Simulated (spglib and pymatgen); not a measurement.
The cell below is in an arbitrary setting: basis, origin, orientation and order of atoms are not standard.

```
CELL_PARAMETERS angstrom
      5.45807     9.45366    -6.12578
     10.91615     0.00000     0.00000
      0.00000     0.00000    -6.12578
ATOMIC_POSITIONS crystal
  Ag 0.73180 0.16287 0.30445
  Ag 0.73180 0.16287 0.80445
  La 0.37457 0.39545 0.11532
  La 0.08903 0.93029 0.90086
  La 0.96438 0.28752 0.52551
  La 0.85645 0.80564 0.63344
  La 0.60715 0.52010 0.38274
  La 0.49922 0.03822 0.49067
  Se 0.84307 0.57474 0.90961
  Se 0.63929 0.43064 0.86463
  Se 0.46403 0.33813 0.53989
  Se 0.20866 0.27414 0.54402
  Se 0.06514 0.49620 0.20603
  Se 0.82431 0.89510 0.17961
  Se 0.62053 0.75100 0.63215
  Se 0.25494 0.05160 0.99774
  Se 0.31993 0.68601 0.93275
  Se 0.14367 0.63973 0.60901
  Se 0.39847 0.82953 0.37269
  Se 0.90706 0.25538 0.09686
  Se 0.99957 0.98761 0.50435
  Se 0.55654 0.07036 0.94738
  Si 0.39847 0.82953 0.00167
  Si 0.06514 0.49620 0.83501
```

### Question
Reduce this cell to its standard setting and name the space group.

### Answer
Hexagonal, point group 6, Pearson symbol hP24; the primitive cell holds 24 atoms. Sites, in one of the equivalent choices of origin:

Space group P6₃ (No. 173); a = 10.9161 Å, b = 10.9161 Å, c = 6.1258 Å, α = 90.00°, β = 90.00°, γ = 120.00°

```csv
atom,site,symmetry,x,y,z
La,6c,1,0.3572,0.2326,0.2402
Si,2b,3..,0.3333,0.6667,0.3299
Ag,2a,3..,0.0000,0.0000,0.1938
Se,6c,1,0.1113,0.5881,0.4774
Se,6c,1,0.0925,0.2678,0.2262
Se,2b,3..,0.6667,0.3333,0.4589
```

Structure: Materials Project mp-6485, relaxed with DFT. Analysis: spglib and pymatgen, 0.01 Å.
